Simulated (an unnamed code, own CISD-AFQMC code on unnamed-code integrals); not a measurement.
H3AlSi, SMILES `[AlH2][SiH]` (singlet; the order of the spin states depends on the level) (charge 0, multiplicity 1). This singlet lies 0.19 eV below the relaxed triplet at the level composite: frozen-core CCSD(T) with HF/cc-pVQZ and the correlation energy extrapolated as X^-3 from cc-pVTZ and cc-pVQZ, plus CCSDT(Q) minus CCSD(T) in cc-pVDZ // PBE0-D3(BJ)/def2-TZVP (unnamed code); other levels give the other order.

Cartesian coordinates (Å):
```xyz
5

Al    -0.6579     0.1335     0.1717
Si     1.6488    -0.6008     0.6572
H     -1.7659    -0.9094    -0.3117
H     -1.0779     1.6669     0.3182
H      1.8529    -0.2901    -0.8353
```
Charge 0, spin multiplicity 1.

Frozen-core energies in cc-pVDZ from the unnamed code at a geometry from PBE0-D3(BJ)/def2-TZVP; the HF reference has <S^2> = 0.00 (restricted, and unstable towards unrestricted orbitals) and the T1 diagnostic is 0.016.

```
level                                                                             energy (Ha)  difference from CCSDTQ (mHa)
--------------------------------------------------------------------------------  -----------  ----------------------------
HF                                                                                 -532.50971                        196.35
MP2                                                                                -532.65684                         49.22
CCSD                                                                               -532.69974                          6.32
CCSD(T)                                                                            -532.70455                          1.52
CCSDT                                                                              -532.70573                          0.34
CCSDT(Q)                                                                           -532.70601                          0.05
phaseless AFQMC, CISD trial (own CISD-AFQMC code on the unnamed code integrals; ±0.19 mHa)   -532.70575                          0.32
CCSDTQ                                                                             -532.70606                          0.00
```
